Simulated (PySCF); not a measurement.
Gas-phase reaction: BF2OH = BHF2 + O

Energies from PySCF, thermal terms from the rigid-rotor harmonic-oscillator model, ideal gas at 1 bar. † marks an energy on the PBE0/def2-TZVP geometry and frequencies. CCSD(T) freezes the core. Open shells (unrestricted): O (multiplicity 3); the rest are closed-shell singlets. Spin-orbit splitting is ignored; it lowers the true energy and changes the entropy of O. B3LYP is the form with VWN-RPA correlation. BF2OH: computed as isolated molecules; such fragments, hydroxides, amides, oligomers or adducts are transient or little studied in the gas. CCSD(T) isn't extrapolated to the basis-set limit.

| level | ΔH°(298 K), kJ |
|---|---|
| B3LYP/def2-TZVP† | 588 |
| BLYP/def2-TZVP† | (withheld) |
| CCSD(T)/def2-SVP† | 567 |
| M06-2X/def2-TZVP† | 612 |
| r2SCAN/def2-TZVP† | (withheld) |
| ωB97X-V/def2-TZVP† | (withheld) |

Question: Some entries are withheld; supply them.

Answer: 
- BLYP/def2-TZVP†, ΔH°(298 K), kJ: 596
- r2SCAN/def2-TZVP†, ΔH°(298 K), kJ: 606
- ωB97X-V/def2-TZVP†, ΔH°(298 K), kJ: 597
